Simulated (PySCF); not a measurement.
Gas-phase reaction: 3 Al(CH3)F2 = 2 AlF2 + Al(CH3)3 + F2

Method: PySCF energies plus ideal-gas RRHO corrections (1 bar). † marks an energy on the PBE0/def2-TZVP geometry and frequencies; other levels use their own. 6-31G* has spherical d functions here. Open shells (unrestricted): AlF2 (multiplicity 2); the rest are closed-shell singlets. B3LYP is the form with VWN-RPA correlation. Methyl groups turn as free rotors in Al(CH3)F2, Al(CH3)3. Al(CH3)F2: computed as isolated molecules; such fragments, hydroxides, amides, oligomers or adducts are transient or little studied in the gas. The harmonic model lacks anharmonicity and excited electronic states, which grow with temperature; levels with a mode under 35 cm⁻¹ are left out.

ΔH° and ΔS° at 298 K: B3LYP/6-31G* 1163 kJ, 153 J/K; HF/6-31G* 1170 kJ, 153 J/K; HF/def2-TZVP† 1171 kJ, 151 J/K; M06-2X/def2-TZVP† 1200 kJ, 151 J/K.

**Question.** With the heat capacities included, give log10 K (1 bar) at 500, 800, 1000, 1400, 1600 K from B3LYP/6-31G*, HF/6-31G*, HF/def2-TZVP†, M06-2X/def2-TZVP†.

**Answer.** 
```csv
T (K),B3LYP/6-31G*,HF/6-31G*,HF/def2-TZVP†,M06-2X/def2-TZVP†
500,-113.6,-114.2,-114.4,-117.5
800,-68.1,-68.5,-68.6,-70.6
1000,-52.9,-53.3,-53.4,-55.0
1400,-35.7,-35.9,-36.0,-37.1
1600,-30.3,-30.5,-30.6,-31.6
```
